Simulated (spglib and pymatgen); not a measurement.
A powder of CeVO₄ is tetragonal.

Simulated powder pattern, Co Kα, λ = 1.79026 Å (kinematic, ideal powder, no thermal factors, no anomalous dispersion; the 18 strongest lines at most, above 1 %, up to 2θ = 90°):

| 2θ (°) | I/Imax (%) |
|---|---|
| 21.15 | 33 |
| 28.30 | 100 |
| 35.60 | 8.6 |
| 37.79 | 67 |
| 40.44 | 20 |
| 46.08 | 14 |
| 50.76 | 9.2 |
| 54.96 | 11 |
| 56.55 | 57 |
| 58.53 | 15 |
| 59.13 | 3.6 |
| 66.26 | 12 |
| 71.80 | 17 |
| 73.72 | 11 |
| 77.54 | 5.3 |
| 80.74 | 10.0 |
| 85.79 | 13 |
| 87.47 | 3.6 |

Task: What lattice and cell parameters give these lines?

Result: Centring I, a = b = 7.3245 Å, c = 6.5362 Å, α = β = γ = 90.00°. Lines: 21.15° (101), 28.30° (200), 35.60° (211), 37.79° (112), 40.44° (220), 46.08° (301), 50.76° (103), 54.96° (321), 56.55° (312), 58.53° (400), 59.13° (213), 66.26° (420), 71.80° (332), 73.72° (204), 77.54° (431)+(501), 80.74° (224), 85.79° (512), 87.47° (440). The structure behind the pattern has space group I4₁/amd, origin choice 1 (No. 141); the lines alone need not fix it.

Structure: Materials Project mp-19214, relaxed with DFT. (spglib and pymatgen; tolerance 0.01 Å.)
